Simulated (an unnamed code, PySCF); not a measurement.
Gas-phase enthalpy of formation at 298 K, by the atomisation route, of CC(C)O (SMILES; C3H8O, propan-2-ol). Each molecule is optimised on its own at B3LYP-D3(BJ)/def2-TZVP (unnamed code), one conformer each, not searched for the lowest. Cores are frozen in the correlated levels unless marked. Open shells are spin-unrestricted. No spin-orbit coupling. No relativistic terms. CBS(X,Y): correlation extrapolated as X^-3; Hartree-Fock from the larger set. The bracket is a focal-point correction in the basis named. Thermal terms are rigid-rotor harmonic-oscillator values from B3LYP-D3(BJ) frequencies (PySCF) at 298.15 K and 1 atm. 1 Eh = 627.5095 kcal/mol.

```json
[
 {"species": "CC(C)O", "count": "1", "E, RI-MP2/CBS(cc-pVTZ,cc-pVQZ)+[CCSD(T)-MP2]/cc-pVTZ (unnamed code) (Eh)": "-194.14557", "E, PBE/def2-TZVPD (unnamed code) (Eh)": "-194.18280", "measured ΔHf at 0 K (kcal/mol)": "-", "H(298) - H(0) of the element (kcal/mol)": "-"},
 {"species": "C atom", "count": "3", "E, RI-MP2/CBS(cc-pVTZ,cc-pVQZ)+[CCSD(T)-MP2]/cc-pVTZ (unnamed code) (Eh)": "-37.79136", "E, PBE/def2-TZVPD (unnamed code) (Eh)": "-37.79605", "measured ΔHf at 0 K (kcal/mol)": "169.98", "H(298) - H(0) of the element (kcal/mol)": "0.25"},
 {"species": "H atom", "count": "8", "E, RI-MP2/CBS(cc-pVTZ,cc-pVQZ)+[CCSD(T)-MP2]/cc-pVTZ (unnamed code) (Eh)": "-0.49995", "E, PBE/def2-TZVPD (unnamed code) (Eh)": "-0.49962", "measured ΔHf at 0 K (kcal/mol)": "51.63", "H(298) - H(0) of the element (kcal/mol)": "1.01"},
 {"species": "O atom", "count": "1", "E, RI-MP2/CBS(cc-pVTZ,cc-pVQZ)+[CCSD(T)-MP2]/cc-pVTZ (unnamed code) (Eh)": "-75.00444", "E, PBE/def2-TZVPD (unnamed code) (Eh)": "-75.01069", "measured ΔHf at 0 K (kcal/mol)": "58.99", "H(298) - H(0) of the element (kcal/mol)": "1.04"}
]
```

Molecule: zero-point energy 67.52, H(298) - H(0) 4.02 kcal/mol. The route leaves out scalar relativity and anharmonic zero-point terms, the atoms' spin-orbit terms, and in the frozen-core level the core correlation. Atomic data: G2/97 table in ASE.

Measured: -65.2 kcal/mol (Active Thermochemical Tables 1.112 (ions: stationary electron), as tabulated in the package chemicals).

Problem. Work out De, D0 and ΔHf at 0 and 298 K at both levels, and their errors against the measured value.

Solution. 
The atoms' values sum to 981.97 (0 K) and 9.87 (thermal), in kcal/mol.
- RI-MP2/CBS(cc-pVTZ,cc-pVQZ)+[CCSD(T)-MP2]/cc-pVTZ: De = 1109.09; D0 = 1109.09 - 67.52 = 1041.57; ΔHf(0 K) = 981.97 - 1041.57 = -59.60; ΔHf(298 K) = -59.60 + 4.02 - 9.87 = -65.45; error -0.2.
- PBE/def2-TZVPD: De = 1121.36; D0 = 1121.36 - 67.52 = 1053.84; ΔHf(0 K) = 981.97 - 1053.84 = -71.87; ΔHf(298 K) = -71.87 + 4.02 - 9.87 = -77.72; error -12.5.
